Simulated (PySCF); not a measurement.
Gas-phase reaction: SiH2Cl2 + Cl → SiHCl2 + HCl

Method: PySCF energies (xtb for GFN2) plus ideal-gas RRHO corrections (1 bar). † marks an energy on the PBE0/def2-TZVP geometry and frequencies; other levels use their own. MP2 and CCSD(T) freeze the core. 6-31G* has spherical d functions here. Open shells (unrestricted): Cl (multiplicity 2, electronic degeneracy 6), SiHCl2 (multiplicity 2); the rest are closed-shell singlets. GFN2 has no spin-polarisation term. Spin-orbit splitting is ignored; it lowers the true energy and changes the entropy of Cl. B3LYP is the form with VWN-RPA correlation. SiHCl2: computed as isolated molecules; such fragments, hydroxides, amides, oligomers or adducts are transient or little studied in the gas. MP2 isn't extrapolated to the basis-set limit; its ΔH°(298 K) is -33.9 kJ in def2-SVP and -52.6 kJ in def2-TZVPP. CCSD(T) isn't extrapolated to the basis-set limit; its ΔH°(298 K) is -27.1 kJ in def2-SVP and -41.7 kJ in def2-TZVPP. The harmonic model lacks anharmonicity and excited electronic states, which grow with temperature; levels with a mode under 35 cm⁻¹ are left out.

ΔH° and ΔS° at 298 K: B3LYP/6-31G* -34 kJ, 29 J/K; B3LYP/def2-TZVP† -49 kJ, 28 J/K; CCSD(T)/def2-SVP† -27 kJ, 28 J/K; GFN2-xTB 2 kJ, 28 J/K; HF/def2-TZVP† -1 kJ, 28 J/K; MP2/def2-TZVPP† -53 kJ, 28 J/K.

Problem. With the heat capacities included, give log10 K (1 bar) at 500, 800, 1400, 1600, 2000 K from B3LYP/6-31G*, B3LYP/def2-TZVP†, CCSD(T)/def2-SVP†, GFN2-xTB, HF/def2-TZVP†, MP2/def2-TZVPP†.

Solution. 
```tsv
T (K)	B3LYP/6-31G*	B3LYP/def2-TZVP†	CCSD(T)/def2-SVP†	GFN2-xTB	HF/def2-TZVP†	MP2/def2-TZVPP†
500	5.1	6.6	4.3	1.2	1.6	7.0
800	3.8	4.7	3.2	1.3	1.5	4.9
1400	2.7	3.2	2.4	1.2	1.4	3.3
1600	2.5	3.0	2.2	1.2	1.4	3.1
2000	2.2	2.6	2.0	1.2	1.3	2.7
```
